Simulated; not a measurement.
```yaml
crystal:
  lattice:
    - [3.70513, 0.00000, 0.00000]
    - [-1.85256, 3.20873, 0.00000]
    - [0.00000, 0.00000, 14.66262]
  atoms:
    - { symbol: Zr, position: [0.33333, 0.66667, 0.25000] }
    - { symbol: Zr, position: [0.66667, 0.33333, 0.75000] }
    - { symbol: Se, position: [0.33333, 0.66667, 0.63484] }
    - { symbol: Se, position: [0.66667, 0.33333, 0.13484] }
    - { symbol: Se, position: [0.66667, 0.33333, 0.36516] }
    - { symbol: Se, position: [0.33333, 0.66667, 0.86516] }
```

### Question
Write the same structure as an XYZ file.

### Answer

```xyz
6
Lattice="3.7051 0.0000 0.0000 -1.8526 3.2087 0.0000 0.0000 0.0000 14.6626" Properties=species:S:1:pos:R:3 pbc="T T T"
Zr     0.0000     2.1392     3.6657
Zr     1.8526     1.0696    10.9970
Se     0.0000     2.1392     9.3084
Se     1.8526     1.0696     1.9771
Se     1.8526     1.0696     5.3542
Se     0.0000     2.1392    12.6855
```

Cell and atoms are relaxed ones (PBE, not spin-polarised, no dispersion term). The cell is a decorated prototype, which may or may not be a known phase. (spglib and pymatgen; tolerance 0.01 Å.)
